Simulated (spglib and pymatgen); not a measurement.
An unreduced description of a crystal follows.

```cif
data_Cd2F14Rb2Zr2
_chemical_formula_sum 'Cd2 F14 Rb2 Zr2'
_space_group_name_H-M_alt 'P 1'
_space_group_IT_number 1
_cell_length_a 10.92043
_cell_length_b 8.67050
_cell_length_c 6.94018
_cell_angle_alpha 90.000
_cell_angle_beta 108.528
_cell_angle_gamma 37.442
loop_
_space_group_symop_operation_xyz
  'x, y, z'
loop_
_atom_site_label
_atom_site_type_symbol
_atom_site_fract_x
_atom_site_fract_y
_atom_site_fract_z
_atom_site_occupancy
Cd1 Cd 0.57554 0.38258 0.52178 1
Cd2 Cd 0.81010 0.64802 0.13906 1
F1 F 0.49614 0.46198 0.15906 1
F2 F 0.90858 0.04954 0.48298 1
F3 F 0.60006 0.09413 0.53404 1
F4 F 0.21372 0.24440 0.34087 1
F5 F 0.88950 0.56862 0.85574 1
F6 F 0.88950 0.56862 0.50178 1
F7 F 0.78558 0.93647 0.12680 1
F8 F 0.60006 0.62199 0.53404 1
F9 F 0.78558 0.40861 0.12680 1
F10 F 0.47706 0.98106 0.17786 1
F11 F 0.49614 0.46198 0.80510 1
F12 F 0.17192 0.78620 0.31997 1
F13 F 0.47706 0.98106 0.76722 1
F14 F 0.90858 0.04954 0.89362 1
Rb1 Rb 0.19282 0.01530 0.83042 1
Rb2 Rb 0.19282 0.51530 0.83042 1
Zr1 Zr 0.57918 0.87894 0.52360 1
Zr2 Zr 0.80646 0.15166 0.13724 1
```

Question: Determine the space group and list the independent atoms.

Answer: Orthorhombic, point group mmm, Pearson symbol oS40; the primitive cell holds 20 atoms. Sites, in one of the equivalent choices of origin:

Space group Cmcm (No. 63); a = 6.9402 Å, b = 11.3202 Å, c = 8.6705 Å, α = β = γ = 90.00°

```
atom  site  symmetry       x       y       z
----  ----  --------  ------  ------  ------
Rb      4b     2/m..  0.0000  0.5000  0.0000
Zr      4c       m2m  0.0000  0.1932  0.2500
Cd      4c       m2m  0.0000  0.1914  0.7500
F       8f       m..  0.0000  0.2036  0.0139
F       8g       ..m  0.2947  0.1421  0.2500
F       8g       ..m  0.1770  0.3483  0.2500
F       4c       m2m  0.0000  0.0105  0.2500
```

Structure: Materials Project mp-558514, relaxed with DFT. Analysis: spglib and pymatgen, 0.01 Å.
